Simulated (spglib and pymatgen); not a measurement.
# TlCr(SO$_{4}$)$_{2}$ in P321

Space group P321 (No. 150); a = b = 4.9463 Å, c = 8.7105 Å, α = β = 90.00°, γ = 120.00°

```
atom  site  symmetry       x       y       z
----  ----  --------  ------  ------  ------
Cr      1a       32.  0.0000  0.0000  0.0000
Tl      1b       32.  0.0000  0.0000  0.5000
S       2d       3..  0.3333  0.6667  0.2047
O       6g         1  0.0929  0.3525  0.1476
O       2d       3..  0.3333  0.6667  0.3725
```

All O atoms are moved by 0.15 Å along [110], the rest is kept.

What space group results, and how do the sites split?

Monoclinic, point group 2 (order 2, from 6), Pearson symbol mS24. (No energy is implied.) Sites in one of the equivalent settings:

Space group C2 (No. 5); a = 8.567 Å, b = 4.946 Å, c = 8.710 Å, α = β = γ = 90.00°

```tsv
atom	site	symmetry	x	y	z
Cr	2a	2	0.0000	0.0000	0.0000
Tl	2b	2	0.5000	0.5000	0.5000
S	4c	1	0.3333	0.0000	0.2047
O	4c	1	0.1298	0.2530	0.8524
O	4c	1	0.4536	0.2242	0.1476
O	4c	1	0.1763	0.1137	0.1476
O	4c	1	0.3333	0.0303	0.3725
```

The structure is the DFT-relaxed one (GGA, GGA+U or r2SCAN) of Materials Project entry mp-1208041. Worked out with spglib and pymatgen to 0.01 Å.
